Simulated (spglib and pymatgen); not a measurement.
## CaTiCr(PO4)3 structure problem

An unreduced description of a crystal follows.

```
CaTiCr(PO4)3
1.0
    0.00000    -4.98559     7.31377
   -8.63529     0.00000     0.00000
   -4.31765     2.49279   -14.62754
Ca Cr O P Ti
2 2 24 6 2
Cartesian
 -5.17345  -1.79225   0.96044
 -0.85580  -4.28504   4.61733
 -5.17341  -1.79227  -6.84766
 -9.49105   0.70052 -10.50455
 -5.80253  -3.20092   2.79108
 -5.91997  -0.29233  -5.83990
 -7.97819   0.49913  -4.56877
 -8.86201  -0.70813  -0.86580
 -6.68635  -1.99366  -0.91188
 -4.24256  -3.00175  -0.91188
 -3.56685  -1.69229  -3.29690
 -8.74457  -2.78513  -2.18301
 -5.89018   1.75201 -10.61067
 -4.59143  -0.38132  -0.91188
 -2.46240   0.80051  -6.95379
 -4.26804  -0.54311  -8.17957
-10.42198  -0.50896  -4.56877
-11.16332   0.59710  -9.49678
 -1.43782  -2.87412   2.74500
 -6.70794  -1.63271  -8.17957
 -8.60123  -2.94367   0.35998
 -3.50123  -1.89570  -5.83990
 -7.95660   0.86008 -11.83646
 -8.77437  -0.74079  -6.95379
-10.39650   1.94969 -11.83646
 -6.09915   1.79688 -13.15367
 -6.06331  -0.45087  -3.29690
 -8.56539  -0.69592  -9.49678
 -3.35399   0.69905  -8.23443
 -6.42384   1.03059 -11.89131
 -8.24329  -2.12080  -0.92066
 -8.24071  -1.46220  -8.23443
 -6.42125   0.37200  -4.57754
-11.31055  -1.79374  -4.57754
 -9.49109   0.70055  -5.96635
 -5.17345  -1.79225  -2.30947
```

Problem. Determine the space group and list the independent atoms.

Solution. Trigonal, point group 3m, Pearson symbol hR36; the primitive cell holds 36 atoms. Sites, in one of the equivalent choices of origin:

Space group R3c, hexagonal axes (No. 161); a = b = 8.635 Å, c = 21.941 Å, α = β = 90.00°, γ = 120.00°

```json
[
 {"atom": "Ca", "site": "6a", "symmetry": "3.", "x": "0.0000", "y": "0.0000", "z": "0.4984"},
 {"atom": "Ti", "site": "6a", "symmetry": "3.", "x": "0.0000", "y": "0.0000", "z": "0.1474"},
 {"atom": "Cr", "site": "6a", "symmetry": "3.", "x": "0.0000", "y": "0.0000", "z": "0.3543"},
 {"atom": "P", "site": "18b", "symmetry": "1", "x": "0.3775", "y": "0.0439", "z": "0.0841"},
 {"atom": "O", "site": "18b", "symmetry": "1", "x": "0.2006", "y": "0.1867", "z": "0.3083"},
 {"atom": "O", "site": "18b", "symmetry": "1", "x": "0.1887", "y": "0.0269", "z": "0.0837"},
 {"atom": "O", "site": "18b", "symmetry": "1", "x": "0.0213", "y": "0.1884", "z": "0.4150"},
 {"atom": "O", "site": "18b", "symmetry": "1", "x": "0.1794", "y": "0.1927", "z": "0.1924"}
]
```

The structure is the DFT-relaxed one (GGA, GGA+U or r2SCAN) of Materials Project entry mp-1044314. Worked out with spglib and pymatgen to 0.01 Å.
